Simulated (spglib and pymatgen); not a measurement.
Space group Immm (No. 71); a = 4.1034 Å, b = 5.2730 Å, c = 8.0399 Å, α = 90.00°, β = 90.00°, γ = 90.00°

```tsv
atom	site	symmetry	x	y	z
Lu	4j	mm2	0.0000	0.5000	0.2024
Al	2a	mmm	0.0000	0.0000	0.0000
Ni	4h	m2m	0.0000	0.2335	0.5000
```

Task: List all atoms of the conventional cell.

Result: 10 atoms, in fractional coordinates:

```tsv
atom	x	y	z
Lu	0.0000	0.5000	0.2024
Lu	0.0000	0.5000	0.7976
Lu	0.5000	0.0000	0.2976
Lu	0.5000	0.0000	0.7024
Al	0.0000	0.0000	0.0000
Al	0.5000	0.5000	0.5000
Ni	0.0000	0.2335	0.5000
Ni	0.0000	0.7665	0.5000
Ni	0.5000	0.2665	0.0000
Ni	0.5000	0.7335	0.0000
```

The structure is the DFT-relaxed one (GGA, GGA+U or r2SCAN) of Materials Project entry mp-1070507. Worked out with spglib and pymatgen to 0.01 Å.
